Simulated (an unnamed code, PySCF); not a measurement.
Noncovalent pair: AsH3 (SMILES [AsH3]) (first 4 atoms) with C3H8 (SMILES CCC); geometry from B3LYP-D3(BJ)/def2-TZVP, rigid monomers moved along the line of their centres of mass till As1···C6 is 5.23 Å.
(charge 0, multiplicity 1):
```xyz
15

As    -0.33782    -0.14149    -0.37312
H      0.04430     0.01413    -1.84203
H      0.72880    -1.20704    -0.14916
H      0.60854     0.97519     0.05119
C      0.77285    -0.79702     6.15585
C      0.28351    -0.23847     4.82240
C     -0.56156     1.02196     4.98249
H      1.37516    -1.69688     6.01742
H      1.38523    -0.06380     6.68669
H     -0.06794    -1.05456     6.80472
H     -0.29978    -1.00272     4.30017
H      1.14436    -0.02144     4.18296
H     -0.90916     1.39733     4.01848
H     -1.44181     0.82663     5.59988
H      0.00983     1.81825     5.46595
```

Monomers are frozen at their geometry in the pair; levels with a basis set take the counterpoise correction.

Cores are frozen in the correlated methods. Filled d and f shells under p-block atoms count as core.

Run with the unnamed code with Gaussian orbitals; PySCF for the dispersion terms. Each number belongs to the level named beside it.

PBE/def2-TZVPPD gives -0.12 kcal/mol for the interaction energy.

Question: Where do these levels fall relative to PBE: PBE-D3(BJ)/def2-TZVPPD, r2SCAN/def2-TZVPPD, B3LYP/def2-TZVPPD, wB97M-V/def2-TZVPPD, MP2/aug-cc-pVDZ, CCSD(T)/aug-cc-pVDZ.

Answer: PBE-D3(BJ)/def2-TZVPPD -0.30; r2SCAN/def2-TZVPPD 0.02; B3LYP/def2-TZVPPD 0.20; wB97M-V/def2-TZVPPD -0.18; MP2/aug-cc-pVDZ -0.20; CCSD(T)/aug-cc-pVDZ -0.19 kcal/mol. 2 of 6 lie above PBE; the widest gap is to PBE-D3(BJ)/def2-TZVPPD.
